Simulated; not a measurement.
# Stack of 1T-TiSeTe under TiSi2As4, unshifted in a perpendicular field, part 3 of 3

Aim: how the stack of 1T-TiSeTe under TiSi2As4, unshifted screens a field along its normal, and what the field does to its bands. A positive field points along +c.

Plane-wave DFT, PBE-D3(BJ), built-in PAW.

So far. Step 7 (Single point, field -0.2 V/Å): The dipole is -0.247 e·Å, -0.233 e·Å from its value without field. Step 8 (Atoms held, field 0.35 V/Å): The dipole is 0.395 e·Å, 0.408 e·Å from its value without field.

### 9. Response, atoms held

This step: plane-wave DFT, PBE-D3(BJ), built-in PAW; response to a field along the normal, atoms held.

The dipoles give the slope, and the difference of two potentials shows where the field is screened.

This step gave:

```
equivalent conductor thickness p/(ε₀AE) : 18.49 Å
distance between the outer atoms        : 16.19 Å
```

Dipole of the cell against applied field:

| applied field (V/Å) | dipole of the cell (e·Å) |
| --- | --- |
| -0.200 | -0.247 |
| -0.100 | -0.130 |
| 0.000 | -0.0135 |
| 0.100 | 0.103 |
| 0.200 | 0.220 |
| 0.350 | 0.395 |

Local field over the applied field, running mean. From the potentials at -0.1 and 0.1 V/Å; running mean over 2.5 Å. Table of local field over applied field by z:

z (Å), local field over applied field and a bar from the least value:
```
        5      0.991 ##############################
        6      0.940 ############################
        7      0.727 ######################
        8      0.388 ############
        9      0.101 ###
       10      0.019 #
       11      0.012 #
       12      0.015 #
       13      0.014 #
       14      0.017 #
       15      0.009 
       16      0.003 
       17     -0.002 
       18     -0.005 
       19      0.002 
       20      0.010 
       21      0.020 #
       22      0.044 #
       23      0.080 ###
       24      0.055 ##
       25      0.085 ###
       26      0.353 ###########
       27      0.703 #####################
       28      0.933 ############################
       29      0.991 ##############################
```

Electrons, planar mean, per unit field. Induced electron density against z:

| z (Å) | induced electron density (e/Å³ per V/Å) |
| --- | --- |
| 4.5 | 1.3e-5 |
| 5.0 | 3.9e-5 |
| 5.5 | 1.1e-4 |
| 6.0 | 3.0e-4 |
| 6.5 | 7.5e-4 |
| 7.0 | 0.00170 |
| 7.5 | 0.00304 |
| 8.0 | 0.00299 |
| 8.5 | 0.00104 |
| 9.0 | 7.6e-4 |
| 9.5 | 6.0e-4 |
| 10.0 | -2.0e-4 |
| 10.5 | -5.4e-4 |
| 11.0 | 3.1e-5 |
| 11.5 | 3.0e-4 |
| 12.0 | 1.5e-4 |
| 12.5 | -5.4e-5 |
| 13.0 | -2.3e-4 |
| 13.5 | -1.1e-4 |
| 14.0 | 1.2e-4 |
| 14.5 | 1.9e-4 |
| 15.0 | 2.4e-5 |
| 15.5 | 2.8e-5 |
| 16.0 | 1.6e-5 |
| 16.5 | -1.3e-4 |
| 17.0 | 1.0e-4 |
| 17.5 | 1.7e-4 |
| 18.0 | -4.1e-5 |
| 18.5 | -5.6e-5 |
| 19.0 | 4.0e-5 |
| 19.5 | -3.3e-4 |
| 20.0 | -2.7e-4 |
| 20.5 | 4.6e-4 |
| 21.0 | 4.0e-4 |
| 21.5 | -5.4e-4 |
| 22.0 | -6.7e-4 |
| 22.5 | -3.3e-5 |
| 23.0 | -5.0e-4 |
| 23.5 | 2.3e-4 |
| 24.0 | 0.00146 |
| 24.5 | -2.6e-4 |
| 25.0 | -7.2e-4 |
| 25.5 | -9.2e-4 |
| 26.0 | -0.00291 |
| 26.5 | -0.00328 |
| 27.0 | -0.00190 |
| 27.5 | -8.3e-4 |
| 28.0 | -3.3e-4 |
| 28.5 | -1.2e-4 |
| 29.0 | -4.2e-5 |
| 29.5 | -1.4e-5 |

By hand: between -0.1 and 0.1 V/Å the dipole changes by 0.2333 e·Å, a slope of 1.166 e·Å²/V. A perfect conductor of thickness t has p = ε₀AEt, so t = 180.95 × 1.166 / 11.412 = 18.49 Å (e/ε₀ = 180.95 V·Å, A in Å²).

The induced dipole is that of a conductor 18.49 Å thick.

### 10. A changed input

This step: plane-wave DFT, PBE-D3(BJ), built-in PAW.

An input spoilt on purpose, to show how the run answers: it repeats the earlier run at 0.1 V/Å with scf.n_extra_bands to 0 and scf.occupations from method: fermi_dirac, width: 0.02585 to method: fermi_dirac, width: 0.3, and scf.max_iter set to 60.

input.yaml

```yaml
crystal:
  lattice:
    - [3.6300490703, 0.0, 0.0]
    - [-1.8150245352, 3.1437147119, 0.0]
    - [0.0, 0.0, 34.1872243551]
  atoms:
    - { symbol: Te, position: [0.6666666667, 0.3333333333, 0.2632562359] }
    - { symbol: Ti, position: [0.0, 0.0, 0.3172659244] }
    - { symbol: Se, position: [0.3333333333, 0.6666666667, 0.3587770103] }
    - { symbol: As, position: [0.0, 0.0, 0.4480354198] }
    - { symbol: Si, position: [0.3333333333, 0.6666666667, 0.4804023221] }
    - { symbol: As, position: [0.3333333333, 0.6666666667, 0.5487690264] }
    - { symbol: Ti, position: [0.0, 0.0, 0.5923204189] }
    - { symbol: As, position: [0.3333333333, 0.6666666667, 0.6359734541] }
    - { symbol: Si, position: [0.3333333333, 0.6666666667, 0.7043562542] }
    - { symbol: As, position: [0.0, 0.0, 0.7367437641] }
kpoints:
  mp_grid: { grid: [18, 18, 1] }
  band_path:
    path: [[0, 0, 0], [0.5, 0, 0], [0.33333333, 0.33333333, 0], [0, 0, 0]]
    npoints: 16
hamiltonian:
  xc: pbe
  dispersion: d3bj
scf:
  occupations: { method: fermi_dirac, width: 0.3 }
  convergence: { dr2_threshold: 1.0e-10 }
  n_extra_bands: 0
  max_iter: 60
efield:
  axis: 3
  dipole_correction: true
  ramp_position: 0.97
  ramp_width: 0.06
  amplitude: 0.1
output:
  write_potential: true
  write_density: true
  volumetric_format: npy
```

Launch:

```sh
$ dft run input.yaml --threads 4 --pin off --max-ram 6144MiB --backend cpu --events-out ev --progress --plain --runs-dir out
```

Numbers of over 12 decimals in the logs are rounded to 6 here.

The log of the run:

```text
Error: inconsistent input (scf.n_extra_bands, scf.occupations.method): n_bands = 62 leaves no empty band above the 62 bands per channel that the deck's 124 electrons occupy, and the occupations search for the Fermi level (a smearing at a finite width, or tetrahedra): a level found among occupied bands alone can fill a metal as an insulator; raise scf.n_extra_bands until at least 63 bands are solved (omitted, it auto-derives to 85) (see scf.n_extra_bands in the input reference)
```

Elapsed: 0.07 s, on 4 threads of Arm Neoverse V1, shared host; peak memory 0.096 GiB.

The run ended with an error.

The program's message: “Error: inconsistent input (scf.n_extra_bands, scf.occupations.method): n_bands = 62 leaves no empty band above the 62 bands per channel that the deck's 124 electrons occupy, and the occupations search …”

The fault put into the input: too few bands.

### 11. A changed input

Another changed input: it repeats the earlier run at 0.1 V/Å with scf.eigensolver.kind to davidson and basis.precision to f64.

input.yaml, as its differences from that of step 10:

```diff
@@ -25,6 +25,5 @@
 scf:
-  occupations: { method: fermi_dirac, width: 0.3 }
+  occupations: { method: fermi_dirac, width: 0.02585 }
   convergence: { dr2_threshold: 1.0e-10 }
-  n_extra_bands: 0
-  max_iter: 60
+  eigensolver: { kind: davidson }
 efield:
@@ -39 +38,3 @@
   volumetric_format: npy
+basis:
+  precision: f64
```

The log of the run:

```text
[...]
Crystal: 10 atoms, lattice volume = 390.139 Å³
Basis set: ecut = 420 eV, 7495 PW (Γ)
Bands: 75, of which v1, the nominal top of the filled ones, is band 62 counted from 1 (61 counted from 0)
Symmetry: 6 space group operations
[...]
k-points: 37 of 324 (time reversal used)
[...]
SCF iter  15: F=-38152.512831 eV  HF=-38152.512831 eV  |F-HF|=9.46e-11  |Δ(HF+E_count)|=  9.46e-11  Δρ=5.11e-8  dr2=1.97e-11  ethr=1.68e-12 (applied; sched 1.00e-12)  p=0.103 e·Å  D=4.79e-2 V/Å  ΔV_dip=-1.64 eV  dr2_dipole=1.00e-12  V_vac-E_F(+/−)=5.63/4.13 eV  ⟨swp⟩=2.0  Hψ=5086  notcnv=0
the search or the solves at the SCF's close seem to have found levels that the self-consistency loop had missed (the run counts 1). By its estimate they hold under 1e-12 electrons; where the run keeps them, the occupations were computed again with them
SCF 1 converged in 15 iterations: F = -38152.512831 eV  dr2 = 1.97e-11
[...]
SCF converged after 15 iterations
Free energy (F): -38152.512831 eV
[...]
Internal energy: -38152.506115 eV  (E = F + TS)
E sigma→0 (E₀):  -38152.509473 eV
Entropy (-TS):   -0.006715 eV (-0.672 meV/atom)
Fermi energy:    3.079578 eV
Dipole field:    D = 0.047854 V/Å  (p = 0.103175 e·Å, saw-weighted, corrected)
Work function:   not extracted (applied field tilts the vacuum); planar V_es + V_field profile in the machine report
[...]
--- Band table (eV; the first three rows and the last of 37) ---
  k-point 0: bands = [... 58 lower, 3.1531, 3.1531, 3.4365, 3.4365, 3.6844, 4.0193, 4.0193, 4.1252, ... 9 higher]
  k-point 1: bands = [... 58 lower, 3.0771, 3.1032, 3.2136, 3.3016, 3.6713, 3.8494, 4.1321, 4.3279, ... 9 higher]
  k-point 2: bands = [... 58 lower, 2.5944, 2.8661, 2.9671, 3.0513, 3.6088, 3.7906, 4.3125, 4.4349, ... 9 higher]
  k-point 36: bands = [... 58 lower, 0.7781, 0.9358, 1.6755, 2.3294, 3.9628, 4.0853, 4.2150, 4.2220, ... 9 higher]
```

It took 2 min on 4 threads; peak memory 1.5 GiB; 8.1 min of CPU time.

Numbers from this step:

```
energy at zero smearing : -38152.5095 eV
dipole along the normal : 0.1032 e·Å
```

The electronic bands at the labelled points (eV, zero at the Fermi level):

| point | band 59 | band 60 | band 61 | band 62 | band 63 | band 64 | band 65 | band 66 |
| --- | --- | --- | --- | --- | --- | --- | --- | --- |
| Γ | 0.07 | 0.07 | 0.36 | 0.36 | 0.60 | 0.94 | 0.94 | 1.05 |
| halfway | -0.90 | -0.68 | -0.61 | -0.56 | 0.21 | 0.38 | 1.28 | 1.38 |
| M | -1.48 | -1.12 | -0.81 | -0.25 | -0.16 | -0.02 | 1.20 | 1.48 |
| halfway | -1.89 | -1.82 | -1.31 | -0.91 | 0.45 | 0.56 | 1.25 | 1.35 |
| K | -2.30 | -2.14 | -1.40 | -0.75 | 0.88 | 1.01 | 1.14 | 1.14 |
| halfway | -1.19 | -0.99 | -0.92 | -0.80 | 0.39 | 0.51 | 1.07 | 1.55 |
| Γ | 0.07 | 0.07 | 0.36 | 0.36 | 0.60 | 0.94 | 0.94 | 1.05 |

| quantity | this run | earlier run | difference |
| --- | --- | --- | --- |
| dipole along the normal (e·Å) | 0.1032 | 0.1032 | -6.8e-6 |

The dipole moves by under 0.5 % or 5e-5 e·Å.

Of the bands kept, 6 cross the Fermi level on this path.

### 12. Summary of results

```json
{"gap without field": "none", "work function, upper face": "5.01 eV", "step between the vacuum levels": "0.213 eV", "equivalent conductor thickness, atoms held": "18.5 Å"}
```

In words: The induced dipole equals that of a perfect conductor 18.49 Å thick, while the outer atoms lie 16.19 Å apart. The two faces differ: the vacuum level above lies 0.21 eV higher than the one below. There is no gap over 0.03 eV, with or without the field. The main runs have no spin polarisation; a magnetic state could lie lower and would change these results. Spin-orbit coupling is left out, which matters for the bands of elements this heavy. The outer anions sit over the metal atoms, one of several polytypes of such layers and not the lowest for every compound.

[Logs are printed without paths, hosts, clocks, repeated set-up lines and the standing remarks that a program may print on its own settings, such as how far it seeks lower states.]

[Hosts, paths, dates, database ids (printed as entryN), source tags and the programs' standing remarks are cut or masked in the printed files.]

[Maps of the electrostatic potential energy from the program leave out the sawtooth potential of an applied field or a dipole correction, so their vacuum need not be flat; planar profiles and work functions include it.]
